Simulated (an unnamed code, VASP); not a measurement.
# MgAs2 in two plane-wave programs

One calculation is typed for both programs; each brings its own data sets. How far apart do they land? The cell is generated by rule, not measured, and may not be a known phase. The cell is taken from a series of runs on this material, whose earlier steps may have relaxed, scaled, displaced or heated it; both programs get it as it stands.

Main program and level: unnamed code; plane waves, with VASP 6.6.1 beside it; PBE with D3(BJ).

The structure was built from a prototype and need not be the compound's stable phase.

### 1. Set-up

The structure is monoclinic, space group C2 (No. 5). The conventional cell has a = 8.427 Å, b = 5.200 Å, c = 5.425 Å, α = 90.00°, β = 92.19°, γ = 90.00°. Mg has 8 As at 2.71 to 3.03 Å nearest. Nearest to As lie 4 As at 2.47 to 2.97 Å and 3 Mg at 2.78 to 2.99 Å. As has 2 As at 2.52 to 2.89 Å and 5 Mg at 2.71 to 3.03 Å nearest. Farther neighbours are not listed.

### 2. The unnamed code: relaxation of cell and atoms, PBE with D3(BJ)

The unnamed code runs on its default PAW (the set named soft_2) files.

The relaxed volume is the usual yardstick between codes: in a stiff, nearly cubic crystal its relative difference is about their pressure difference at one cell divided by the bulk modulus.

The input, input.yaml:

```yaml
crystal:
  lattice:
    - [4.2133693125, -2.6002441992, 0.0001262099]
    - [4.2133693125, 2.6002441992, 0.0001262099]
    - [-0.2070858946, 0.0, 5.4210298616]
  atoms:
    - { symbol: Mg, position: [0.1637434369, 0.1574223986, 0.2452416233] }
    - { symbol: Mg, position: [0.8425776014, 0.8362565631, 0.7547583767] }
    - { symbol: As, position: [0.5135601479, 0.4617696325, 0.7723965745] }
    - { symbol: As, position: [0.7829785287, 0.8368196257, 0.2563583468] }
    - { symbol: As, position: [0.1631803743, 0.2170214713, 0.7436416532] }
    - { symbol: As, position: [0.5382303675, 0.4864398521, 0.2276034255] }
kpoints:
  mp_grid: { grid: [8, 8, 8] }
hamiltonian:
  xc: pbe
  dispersion: d3bj
scf:
  occupations: { method: methfessel_paxton, width: 0.2 }
output:
  forces: true
  stress: true
  eigenvalues: true
relax:
  adjacent_minimum: "off"
  f_tol: 0.002
  max_steps: 120
  cell: { stress_tol: 0.03 }
```

On the command line:

```bash
dft run input.yaml --threads 8 --pin off --max-ram 14336MiB --backend cpu --events-out ev --progress --plain --runs-dir out
```

Numbers of over 12 decimals in the logs are rounded to 6 here.

Output:

```text
Engine: dft, x86_64-unknown-linux-gnu
Pseudopotentials: kind: paw
Pseudopotential: Mg, paw, valence charge 10, recommended cutoff 420 eV (normal), Mg.paw
Pseudopotential: As, paw, valence charge 15, recommended cutoff 420 eV (normal), As.paw
Functional definition: PBE
  parameter kappa = 0.804
  parameter beta = 0.066725
  exchange = pbe_x(kappa = kappa, mu = beta*pi^2/3)
  correlation = pbe_c(beta = beta)
Crystal: 6 atoms, lattice volume = 118.783 Å³
Basis set: ecut = 420 eV, 2331 PW (Γ), exchange–correlation on 72×72×80 points (8 copies of the dense FFT grid, shifted against one another)
Bands: 48, of which v1, the nominal top of the filled ones, is band 40 counted from 1 (39 counted from 0)
Symmetry: 2 space group operations
Space group: C2 (ITA 5), of the structure as read, at distance tolerance 4.9e-5 Å
k-points: 150 of 512 (time reversal used)
Non-local potential: Mg, projectors of the file, l = 0: 3, l = 1: 2, l = 2: 1
Non-local potential: As, projectors of the file, l = 0: 2, l = 1: 2, l = 2: 3, l = 3: 1
PAW form: soft (Blöchl's): semilocal exchange-correlation on the pseudo side does not see the compensation charge
PAW one-centre angular grid: Mg, 110 points (default); XC on 64 Gauss nodes
PAW one-centre angular grid: As, 590 points (default); XC on 64 Gauss nodes
Initial density: superposition of atomic densities (neutral atoms: chi_scale 0, normalization atom), corrected by the library's trained network
Initial wavefunctions: pseudopotential atomic-orbital guess
Functional: x = pbe(κ = 0.804, μ = 0.219515), c = pbe(β = 0.066725)
SCF iter   1: F=—  HF=-23275.428169 eV  |F-HF|=—  |Δ(HF+E_count)|=         —  Δρ=2.49e-3  dr2=1.55e-2  ethr=1.77e-3  ⟨swp⟩=6.1  Hψ=25984  notcnv=0
preconditioner: auto → Kerker (q_TF=auto, 2.554 Å⁻¹)  [metal: Δε(μ)=0.013 eV  Ē_g=8.917 eV  σ=0.200 eV  W_gap=0.05  n_scr=28 (ndim 8)  ℏωp=16.7 eV  f_vac=0.000  D(μ)=2.25/eV (n_scr^D=12)]
SCF iter   2: F=—  HF=-23275.424336 eV  |F-HF|=—  |Δ(HF+E_count)|=   3.83e-3  S|Δr|=    0.00e0  Δρ=1.48e-3  dr2=5.28e-3  ethr=1.93e-5  ⟨swp⟩=1.9  Hψ=11069  notcnv=0
SCF iter   3: F=—  HF=-23275.423510 eV  |F-HF|=—  |Δ(HF+E_count)|=   8.26e-4  S|Δr|=    0.00e0  Δρ=4.16e-4  dr2=3.56e-4  ethr=6.59e-6  ⟨swp⟩=2.1  Hψ=11639  notcnv=0
SCF iter   4: F=—  HF=-23275.423341 eV  |F-HF|=—  |Δ(HF+E_count)|=   1.69e-4  S|Δr|=    0.00e0  Δρ=2.30e-4  dr2=7.86e-5  ethr=4.45e-7  ⟨swp⟩=2.0  Hψ=11754  notcnv=0
SCF iter   5: F=—  HF=-23275.423334 eV  |F-HF|=—  |Δ(HF+E_count)|=   6.29e-6  S|Δr|=    0.00e0  Δρ=6.03e-5  dr2=5.86e-6  ethr=9.83e-8  ⟨swp⟩=2.0  Hψ=8493  notcnv=0
SCF iter   6: F=—  HF=-23275.423333 eV  |F-HF|=—  |Δ(HF+E_count)|=   1.71e-6  S|Δr|=    0.00e0  Δρ=2.32e-5  dr2=1.08e-6  ethr=7.33e-9  ⟨swp⟩=2.0  Hψ=12932  notcnv=0
SCF iter   7: F=—  HF=-23275.423333 eV  |F-HF|=—  |Δ(HF+E_count)|=   1.21e-7  S|Δr|=    0.00e0  Δρ=7.88e-6  dr2=1.35e-7  ethr=1.35e-9  ⟨swp⟩=2.0  Hψ=10248  notcnv=0
SCF iter   8: F=-23275.423332 eV  HF=-23275.423332 eV  |F-HF|=3.03e-8  |Δ(HF+E_count)|=   1.99e-8  S|Δr|=    0.00e0  Δρ=3.74e-6  dr2=2.62e-8  ethr=1.25e-10  ⟨swp⟩=9.3  Hψ=30123  notcnv=0
SCF 1 converged in 8 iterations: F = -23275.423332 eV  dr2 = 2.62e-8
  greatest PAW one-centre occupation: 1.000 electrons in one spin orbital (limit 2), on the Mg atom at site 1 (counted from 0), in its partial waves of l = 0
relax step   1: F+E_penalty+E_count = -23275.42333245 eV  Δ(F+E_penalty+E_count) = +0.000e0 eV  max|allowed force component| = 1.961e-1 eV/Å  Δτ_max = 0.0000 Å  P = +0.507 GPa  Ω = 118.783 Å³  (8 SCF iters, dr2 threshold 1.00e-7 eV, accepted)
[...]
relax step   6: F+E_penalty+E_count = -23275.46221936 eV  Δ(F+E_penalty+E_count) = -6.923e-5 eV  max|allowed force component| = 2.830e-3 eV/Å  Δτ_max = 0.0035 Å  P = +0.008 GPa  Ω = 119.838 Å³  energy of the carried Pulay correction = -1.160e-4 eV  (6 SCF iters, dr2 threshold 1.38e-8 eV, accepted)
[...]
relax step   7: F+E_penalty+E_count = -23275.46222513 eV  Δ(F+E_penalty+E_count) = -5.775e-6 eV  max|allowed force component| = 1.043e-3 eV/Å  Δτ_max = 0.0015 Å  P = -0.002 GPa  Ω = 119.862 Å³  energy of the carried Pulay correction = -1.186e-4 eV  (6 SCF iters, dr2 threshold 5.01e-10 eV, accepted)
[...]
relax step   8: F+E_penalty+E_count = -23275.46243661 eV  Δ(F+E_penalty+E_count) = -2.115e-4 eV  max|allowed force component| = 1.058e-3 eV/Å  Δτ_max = 0.0000 Å  P = +0.001 GPa  Ω = 119.862 Å³  stress off target by 1.22e-2 GPa  SCF on the basis re-selected at this cell (its energy is not comparable with the rows above)  (5 SCF iters)
basis re-selected at this cell: Δ(F+E_penalty+E_count) = -2.115e-4 eV, ΔP = +0.003 GPa vs the last step (what re-selecting the basis moved, of the pressure what is left beyond the Pulay correction that the steps carried, after the strain that the cell walked since its last selection, with what the two solves' SCF thresholds leave and, on support functions, any second-order correction that the steps lacked; it is no m [...]
SCF converged after 5 iterations
Stability not checked: this state was not tested for a lower state beside it, because cold or Methfessel-Paxton smearing, or corrected tetrahedra, fill the levels in a way that the test cannot read (fill_not_monotonic; see scf.lower_state_search)
Free energy (F): -23275.462437 eV
Harris-Foulkes:  -23275.462437 eV  (|F-HF|=7.28e-12)
Internal energy: -23275.454932 eV  (E = F + TS)
E sigma→0 (E₀):  -23275.460560 eV
Entropy (-TS):   -0.007504 eV (-1.251 meV/atom)
Fermi energy:    9.742285 eV
Step filling:    the computed levels leave a gap of 0.0062 eV = 0.0 smearing widths at the electron count; against every level under it full and every level over it empty, smearing changes F+E_penalty+E_count by -3.361 meV and its σ→0 estimate by -1.485 meV
--- Per-component energies (eV) ---
  E_band       = -1590.918833
  E_kinetic    = 565.926565
  E_local      = -9699.359399  (includes V_loc(G=0)·N_el)
  E_nonlocal   = -2491.983312
  E_hartree    = 4777.581901
  E_xc         = -376.859908
  E_vxc        = -394.480326  (∫ρ·V_xc dr)
  E_paw        = -7924.343292  (= ΣΔE_a)
  E_vpaw       = 873.814049  (= ΣTr[D̂ρ^β])
  E_aug_tail   = 0.000025  (compensation charges beyond the density's cutoff)
  E_ewald      = -8123.991383
  E_disp       = -2.426129  (pairwise vdW)
  E_smearing   = -0.007504  (= −TS)
  E_closure    = 0.000000  (closes the sum)
  Σ components = -23275.462437   (vs F -23275.462437, Δ=0.00e0)
--- Forces (eV/Å), atoms counted from 1 ---
  atom   1  Mg    -0.00044765    -0.00024934     0.00006897
  atom   2  Mg     0.00044765    -0.00024934    -0.00006897
  atom   3  As    -0.00087392     0.00073293     0.00105786
  atom   4  As    -0.00043422    -0.00048452     0.00013180
  atom   5  As     0.00043422    -0.00048452    -0.00013180
  atom   6  As     0.00087392     0.00073293    -0.00105786
  max |Σ_I F_I| component: 1.87e-6 eV/Å
--- Stress (GPa, compression-positive) ---
       -0.003297       0.000000       0.001865
        0.000000       0.012202       0.000000
        0.001865       0.000000      -0.005606
  P = ⅓ Tr σ = 0.0011 GPa (0.011 kbar)
--- Band table (eV; the first three rows and the last of 150) ---
  k-point 0: bands = [... 36 lower, 7.1798, 8.1887, 8.5901, 8.8519, 9.2477, 10.7637, 11.3659, 11.6714, ... 4 higher]
  k-point 1: bands = [... 36 lower, 7.1908, 8.1439, 8.4621, 8.6742, 8.9805, 10.7241, 11.4455, 11.6710, ... 4 higher]
  k-point 2: bands = [... 36 lower, 7.2789, 8.0948, 8.1584, 8.3449, 8.4943, 10.4937, 10.9798, 12.3951, ... 4 higher]
  k-point 149: bands = [... 36 lower, 8.4417, 9.1287, 9.3762, 10.6289, 11.3280, 11.5631, 11.6819, 12.0531, ... 4 higher]
--- Relaxed structure (7 steps of the walk, 7 accepted, 1 SCFs on fresh bases) ---
  F+E_penalty+E_count = -23275.46243661 eV   max|allowed force component| = 1.058e-3 eV/Å   (the final SCF, on the basis selected at the relaxed cell)
  cell:  # Å, volume = 119.8622 Å³
    - [4.106035, -2.689142, 0.022725]
    - [4.106035, 2.689142, 0.022725]
    - [-0.172735, 1.26884589537206e-18, 5.426744]
  atoms:
    - { symbol: Mg, position: [0.164354, 0.152738, 0.244152] }
    - { symbol: Mg, position: [0.847262, 0.835646, 0.755848] }
    - { symbol: As, position: [0.527951, 0.455308, 0.772381] }
    - { symbol: As, position: [0.776656, 0.856645, 0.258441] }
    - { symbol: As, position: [0.143355, 0.223344, 0.741559] }
    - { symbol: As, position: [0.544692, 0.472049, 0.227619] }
```

It took 42 s on 8 threads of AMD EPYC 9R14 (Zen 4), shared host; peak memory 1 GiB.

### 3. VASP: relaxation of cell and atoms, PBE with D3(BJ)

The same cell, functional, mesh and smearing now go to VASP, with its own data sets.

Lines of VASP's logs that name or quote its potential files are left out.

The input, INCAR:

```
SYSTEM = MgAs2
PREC = Accurate
ENCUT = 600
EDIFF = 1E-07
NELM = 120
ISMEAR = 1
SIGMA = 0.2
LREAL = .FALSE.
ALGO = Normal
GGA = PE
IVDW = 12
NBANDS = 18
LORBIT = 11
LWAVE = .FALSE.
LCHARG = .FALSE.
ISIF = 3
IBRION = 2
NSW = 80
EDIFFG = -0.005
LASPH = .TRUE.
GGA_COMPAT = .FALSE.
NELMIN = 4
KPAR = 2
```

The input, POSCAR:

```
MgAs2
1.0
    4.2133690000     -2.6002440000      0.0001260000
    4.2133690000      2.6002440000      0.0001260000
   -0.2070860000      0.0000000000      5.4210300000
Mg As
2 4
Direct
    0.1637433838      0.1574224385      0.2452416853
    0.8425776847      0.8362567394      0.7547584992
    0.5135601854      0.4617696612      0.7723966864
    0.7829786356      0.8368197367      0.2563584606
    0.1631803865      0.2170214876      0.7436417239
    0.5382304620      0.4864399378      0.2276034982
```

The input, KPOINTS:

```
Automatic mesh
0
Gamma
8 8 8
0 0 0
```

The projector-augmented-wave data sets are Mg and As (PBE family, release 64).

On the command line:

```bash
mpirun -np 2 vasp_std
```

Output:

```text
[banner, memory and clock lines left out]
running    2 mpi-ranks, on    1 nodes
 distrk:  each k-point on    1 cores,    2 groups
 distr:  one band on    1 cores,    1 groups

 POSCAR found type information on POSCAR MgAs
 POSCAR found :  2 types and       6 ions
 LDA part: xc-table for (Slater+PW92), standard interpolation
 POSCAR, INCAR and KPOINTS ok, starting setup
 FFT: planning ... GRIDC
 FFT: planning ... GRID_SOFT
 FFT: planning ... GRID
 WAVECAR not read
 entering main loop
       N       E                     dE             d eps       ncg     rms          rms(c)
DAV:   1     0.922698630335E+02    0.92270E+02   -0.10147E+04  5400   0.123E+03
DAV:   2    -0.156209140414E+02   -0.10789E+03   -0.10536E+03  7050   0.167E+02
DAV:   3    -0.227765363033E+02   -0.71556E+01   -0.70738E+01  6802   0.447E+01
DAV:   4    -0.228608455352E+02   -0.84309E-01   -0.84126E-01  6974   0.525E+00
DAV:   5    -0.228613922370E+02   -0.54670E-03   -0.54661E-03  6714   0.452E-01    0.463E+00
DAV:   6    -0.225962904229E+02    0.26510E+00   -0.37828E-01  6052   0.256E+00    0.269E+00
DAV:   7    -0.225298046934E+02    0.66486E-01   -0.24708E-01  6696   0.216E+00    0.760E-01
DAV:   8    -0.225273822213E+02    0.24225E-02   -0.11679E-02  6666   0.603E-01    0.168E-01
DAV:   9    -0.225271480872E+02    0.23413E-03   -0.22024E-03  6280   0.272E-01    0.527E-02
DAV:  10    -0.225271615843E+02   -0.13497E-04   -0.25177E-04  6976   0.819E-02    0.322E-02
DAV:  11    -0.225271616651E+02   -0.80853E-07   -0.16085E-05  6392   0.231E-02    0.110E-02
DAV:  12    -0.225271604903E+02    0.11748E-05   -0.76593E-06  6252   0.154E-02    0.168E-03
DAV:  13    -0.225271604615E+02    0.28734E-07   -0.66053E-07  6084   0.468E-03
   1 F= -.24975821E+02 E0= -.24975277E+02  d E =-.249758E+02
[... from here on, the cycles between the ionic steps are left out ...]
   2 F= -.24985176E+02 E0= -.24984568E+02  d E =-.935516E-02
   3 F= -.24986059E+02 E0= -.24985417E+02  d E =-.102385E-01
  12 F= -.25016149E+02 E0= -.25013709E+02  d E =-.234163E-03
  13 F= -.25016262E+02 E0= -.25013806E+02  d E =-.112483E-03
  14 F= -.25016266E+02 E0= -.25013808E+02  d E =-.116917E-03
  15 F= -.25016300E+02 E0= -.25013852E+02  d E =-.341969E-04
  16 F= -.25016322E+02 E0= -.25013884E+02  d E =-.553363E-04
  17 F= -.25016305E+02 E0= -.25013891E+02  d E =-.389761E-04
  18 F= -.25016325E+02 E0= -.25013894E+02  d E =-.586820E-04
  19 F= -.25016346E+02 E0= -.25013930E+02  d E =-.211113E-04
  20 F= -.25016352E+02 E0= -.25013950E+02  d E =-.266021E-04
  21 F= -.25016371E+02 E0= -.25013973E+02  d E =-.190592E-04
  22 F= -.25016404E+02 E0= -.25014018E+02  d E =-.524143E-04
  23 F= -.25016407E+02 E0= -.25014026E+02  d E =-.558707E-04
 curvature:  -5.18 expect dE=-0.121E-03 dE for cont linesearch -0.320E-08
 trial: gam= 1.10840 g(F)=  0.650E-05 g(S)=  0.169E-04 ort = 0.165E-06 (trialstep = 0.998E+00)
 search vector abs. value=  0.781E-04
 bond charge predicted
       N       E                     dE             d eps       ncg     rms          rms(c)
DAV:   1    -0.225891985508E+02   -0.78596E-03   -0.90608E-04  5510   0.162E-01    0.130E-02
DAV:   2    -0.225891971877E+02    0.13631E-05   -0.44406E-05  7002   0.349E-02    0.748E-03
DAV:   3    -0.225891946423E+02    0.25454E-05   -0.44860E-06  6414   0.102E-02    0.189E-03
DAV:   4    -0.225891944080E+02    0.23437E-06   -0.41815E-07  5900   0.349E-03    0.919E-04
DAV:   5    -0.225891943626E+02    0.45332E-07   -0.33439E-08  3060   0.992E-04
  24 F= -.25016422E+02 E0= -.25014032E+02  d E =-.149051E-04
 trial-energy change:   -0.000015  1 .order   -0.000016   -0.000024   -0.000008
 step:   1.5336(harm=  1.5336)  dis= 0.00105  next Energy=   -25.016426 (dE=-0.181E-04)
 reached required accuracy - stopping structural energy minimisation
```

[end of part 1 of 2]

[Lines on the potential files, build, host, timing and source positions are cut from VASP's logs without a mark.]

[Logs are printed without paths, hosts, clocks, repeated set-up lines and the standing remarks that a program may print on its own settings, such as how far it seeks lower states.]

[Hosts, paths, dates, database ids (printed as entryN), source tags and the programs' standing remarks are cut or masked in the printed files.]

[VASP runs that did not converge can be left out without a line of their own.]
